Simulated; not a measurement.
Converging the k-point mesh: Y2CN2O2 (P3m1, 7 atoms in the cell)

```yaml
crystal:
  lattice:
    - [3.71748, 0.00000, 0.00000]
    - [-1.85874, 3.21944, 0.00000]
    - [0.00000, 0.00000, 8.20970]
  atoms:
    - { symbol: Y, position: [0.33333, 0.66667, 0.68361] }
    - { symbol: Y, position: [0.66667, 0.33333, 0.32248] }
    - { symbol: C, position: [0.00000, 0.00000, 0.00000] }
    - { symbol: N, position: [0.00000, 0.00000, 0.15015] }
    - { symbol: N, position: [0.00000, 0.00000, 0.84985] }
    - { symbol: O, position: [0.33333, 0.66667, 0.39666] }
    - { symbol: O, position: [0.66667, 0.33333, 0.60334] }
```

Method of the run: PBEsol, default PAW files made with PBE (plane waves).

Base settings: basis.ecutwfc = 420 eV; kpoints.mp_grid.grid = 8 8 3; hamiltonian.xc = pbesol; hamiltonian.pseudopotentials = {kind: paw} (the program's default PAW files); scf.occupations.method = fermi_dirac; scf.occupations.width = 0.01 eV.

The second cell is the first with its lattice scaled by 0.98.

Only quantities that move along the ladder and can be compared are tabulated.

The count of work is k-points × plane waves × bands × iterations; it is no time. Core times come from one kind of shared machine, to one figure; runs under 30 s give none.

The starting cell comes from a database of computed structures (which also holds hypothetical and non-ambient phases and stackings), without a prior relaxation at this level. Its lattice was rescaled by up to half a per cent. One atom was moved a little off its site on purpose. In the base run, with a pressure of about -4 GPa the cell is away from its equilibrium volume at this level. The program's pressure includes its estimate of the finite-basis (Pulay) stress.

```csv
kpoints.mp_grid.grid,free energy less the last step's (meV/atom),energy of the compressed cell less the first (meV/atom),pressure (GPa),largest difference of a force vector from the last step's (eV/Å),gap on the mesh (eV),count of work / last,core time / last (rough)
2 2 1,52.55,12.19,-2.66,0.396,3.810,0.0048,–
3 3 1,21.89,7.51,-3.37,0.166,3.818,0.0071,–
3 3 2,0.53,5.44,-3.72,0.013,3.843,0.014,–
4 4 2,0.48,5.55,-3.70,0.002,3.843,0.019,–
5 5 2,0.27,5.44,-3.70,0.002,3.824,0.024,–
6 6 3,-0.05,5.58,-3.70,0.000,3.804,0.040,–
7 7 3,0.00,5.54,-3.70,0.000,3.796,0.048,–
8 8 3,0.01,5.54,-3.70,0.000,3.795,0.060,–
9 9 4,0.01,5.55,-3.70,0.000,3.796,0.10,–
10 10 4,0.01,5.54,-3.70,0.000,3.799,0.12,–
11 11 5,0.00,5.57,-3.70,0.000,3.800,0.16,–
12 12 5,-0.01,5.57,-3.70,0.000,3.796,0.19,–
13 13 5,0.00,5.56,-3.70,0.000,3.795,0.22,–
15 15 6,-0.01,5.55,-3.70,0.000,3.795,0.35,0.3
16 16 7,0.00,5.55,-3.70,0.000,3.795,0.44,0.4
18 18 7,0.00,5.55,-3.70,0.000,3.796,0.55,0.5
20 20 8,-0.01,5.56,-3.70,0.000,3.795,0.76,0.7
22 22 9,0.00,5.56,-3.70,0.000,3.795,1.0,1
```

Coarsest kpoints.mp_grid.grid that holds the pressure within 0.05 GPa of the last step, with all finer ones: 3 3 2, at 0.014 of the last step's count of work; the step before is off by 0.33 GPa.

Coarsest kpoints.mp_grid.grid that holds the energy of the compressed cell less the first within 1 meV/atom of the last step, with all finer ones: 3 3 2, at 0.014 of the last step's count of work; the step before is off by 2.0 meV/atom.

Coarsest kpoints.mp_grid.grid that holds the free energy within 2 meV/atom of the last step, with all finer ones: 3 3 2, at 0.014 of the last step's count of work; the step before is off by 22 meV/atom.

The gap on the mesh jumps up and down from mesh to mesh; it is no smooth measure of convergence.

Keys are those of the program.
